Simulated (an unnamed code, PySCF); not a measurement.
Gas-phase reaction in SMILES: CC(C)(C)[SiH3] → [SiH3] (SiH3) + C[C](C)C (the C-Si bond at the site shown breaks; other sites are not compared here)
Geometries: B3LYP-D3(BJ)/def2-TZVP minima from the unnamed code. Frequencies are from the unnamed code or PySCF.

Property: bond dissociation energy (enthalpy at 298 K, with B3LYP-D3(BJ) rigid-rotor harmonic-oscillator terms), in kcal/mol. Cores are frozen in the correlated levels unless marked. Open shells are spin-unrestricted. Spin-orbit coupling is left out. Non-relativistic. CBS(X,Y): correlation extrapolated as X^-3; Hartree-Fock from the larger set. The bracket is a focal-point correction in the basis named.

```csv
level,program,bond dissociation energy (kcal/mol),minus last row
HF/6-31G*,unnamed code,50.6,-30.0
B3LYP-D3(BJ)/def2-TZVPD,unnamed code + dftd3,72.9,-7.7
PBE0/def2-TZVP,unnamed code,70.5,-10.1
PBE0/def2-TZVPD,unnamed code,70.5,-10.1
r2SCAN0-D4/def2-TZVPD,unnamed code + dftd4,69.7,-10.9
HSE06-D4/def2-TZVPD,unnamed code + dftd4,73.3,-7.3
B2GP-PLYP-D3(BJ)/def2-TZVPD,unnamed code + dftd3,77.4,-3.2
CCSD(T)/STO-3G,unnamed code,96.5,15.9
CCSD(T)/6-31G,unnamed code,62.2,-18.4
"RI-MP2/CBS(cc-pV(T+d)Z,cc-pV(Q+d)Z)+[CCSD(T)-MP2]/cc-pV(D+d)Z",unnamed code,80.6,0.0
```
